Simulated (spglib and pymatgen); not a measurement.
A powder of NdMgNi$_{4}$H$_{7}$ is cubic.

Simulated powder pattern, Mo Kα, λ = 0.71073 Å (kinematic, ideal powder, no thermal factors, no anomalous dispersion; the 18 strongest lines at most, above 1 %, up to 2θ = 45°):

```
2θ (°)  I/Imax (%)
------  ----------
9.22            15
10.65           19
15.08           31
17.71          100
18.50           36
23.34          5.4
23.96          7.8
26.28           14
27.91           36
30.44           27
31.87          3.4
32.33          4.6
34.14          5.9
35.43           12
35.86           13
40.64          6.6
41.77           20
43.59          3.7
```

Problem. Assign Miller indices and find the cell.

Solution. With 1/d² = (h² + k² + l²)/a², the values of sin²θ stand in the ratios 3 : 4 : 8 : 11 : 12 : 19 : 20 : 24 : 27 : 32 : 35 : 36 : 40 : 43 : 44 : 56 : 59 : 64. Centring F, a = b = c = 7.6575 Å, α = β = γ = 90.00°. Lines: 9.22° (111), 10.65° (200), 15.08° (220), 17.71° (311), 18.50° (222), 23.34° (331), 23.96° (420), 26.28° (422), 27.91° (511)+(333), 30.44° (440), 31.87° (531), 32.33° (442)+(600), 34.14° (620), 35.43° (533), 35.86° (622), 40.64° (642), 41.77° (731)+(553), 43.59° (800). The structure behind the pattern has space group F-43m (No. 216); the lines alone need not fix it.

The structure is the DFT-relaxed one (GGA, GGA+U or r2SCAN) of Materials Project entry mp-1104718. Worked out with spglib and pymatgen to 0.01 Å.
